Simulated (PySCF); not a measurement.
Gas-phase reaction: Sn(CH₃)₄ + 2 I₂ = SnI₄ + 4 CH₃

Energies from PySCF, thermal terms from the rigid-rotor harmonic-oscillator model, ideal gas at 1 bar. † marks an energy on the PBE0/def2-TZVP geometry and frequencies. MP2 freezes the core. Open shells (unrestricted): CH₃ (multiplicity 2); the rest are closed-shell singlets. I, Sn: scalar-relativistic def2 core potential, no spin-orbit coupling. MP2 isn't extrapolated to the basis-set limit; its ΔH°(298 K) is 292.3 kJ in def2-SVP and 348.4 kJ in def2-TZVPP. The harmonic model lacks anharmonicity and excited electronic states, which grow with temperature; levels with a mode under 35 cm⁻¹ are left out. Internal rotation in Sn(CH₃)₄ is treated as a harmonic vibration of one conformer, which makes the entropy rough. Soft modes under 120 cm⁻¹ make the harmonic entropy rough for SnI₄.

ΔH° and ΔS° at 298 K: BLYP/def2-TZVP† 320 kJ, 295 J/K; MP2/def2-SVP† 292 kJ, 295 J/K; MP2/def2-TZVPP† 348 kJ, 295 J/K.

Problem. With the heat capacities included, give log10 K (1 bar) at 1000, 1200, 1400, 1600, 2000 K from BLYP/def2-TZVP†, MP2/def2-SVP†, MP2/def2-TZVPP†.

Solution. 
| T (K) | BLYP/def2-TZVP† | MP2/def2-SVP† | MP2/def2-TZVPP† |
|---|---|---|---|
| 1000 | -1.1 | 0.3 | -2.6 |
| 1200 | 1.6 | 2.8 | 0.3 |
| 1400 | 3.5 | 4.5 | 2.4 |
| 1600 | 4.8 | 5.7 | 3.9 |
| 2000 | 6.7 | 7.4 | 6.0 |
